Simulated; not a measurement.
Input for the program: R-PBE/def2-TZVPP on CH6SiSn (SMILES [CH3][Sn][SiH3]), a point of a torsion scan. Elements past Kr take the def2 small-core potentials; no spin–orbit coupling.

Input for the program:
```yaml
crystal:
  periodic: [false, false, false]
  atoms:
    - {symbol: C, position_ang: [1.82499185, -0.09772016, 0.08943112]}
    - {symbol: Sn, position_ang: [0.41763321, 0.85634349, -1.39059089]}
    - {symbol: Si, position_ang: [-1.71629237, 0.13402379, -0.06346919]}
    - {symbol: H, position_ang: [1.64176913, -1.16909242, 0.16781853]}
    - {symbol: H, position_ang: [2.87486408, 0.03152454, -0.17261948]}
    - {symbol: H, position_ang: [1.68755542, 0.31925097, 1.08676188]}
    - {symbol: H, position_ang: [-1.52500635, -0.62900141, 1.18052938]}
    - {symbol: H, position_ang: [-2.64526975, -0.70874155, -0.84017150]}
    - {symbol: H, position_ang: [-2.56623604, 1.26397049, 0.35779250]}
basis:
  gaussian:
    orbitals: def2-TZVPP
hamiltonian:
  xc: {name: PBE}
scf: {lower_state_search: off}
```

The log:

```
WARN dft: RAYON_NUM_THREADS=1 ignored (pool sized by the plan → 1); use --threads N
Functional definition: PBE
these checks for a lower state are left out or cut short: stability, starts, cluster_reference, orbital_swaps, neighbouring_geometries, increment
integrals: 0.12 GiB planned
1210 factors; their error is unknown
mean field: 0.82 GiB planned
mean field evaluation 1: about -14825.6650 eV, gradient 7.0e1 eV
mean field evaluation 2: about -14755.7100 eV, gradient 1.3e2 eV
mean field evaluation 4: about -14837.7561 eV, gradient 1.2e1 eV
mean field evaluation 8: about -14838.0845 eV, gradient 9.3e-2 eV
mean field evaluation 16: about -14838.0555 eV, gradient 3.2e-4 eV
mean field -14838.05554676 eV, -545.2884837483 hartree, gradient 5.7e-6 eV, S^2 0.000000; 0 other end points of the search recorded, 0 dependent functions left out
reference -14838.05559315 eV, -545.2884854530 hartree; 24, 24 occupied and 183, 183 virtual orbitals, 1210 factors
Total energy: -14838.05559315 eV, -545.2884854530 hartree
Checks for a lower state left out: stability, starts, cluster_reference, orbital_swaps, neighbouring_geometries, increment
```

The run converged.

Cost: about 2.4 core-seconds (a rough figure).
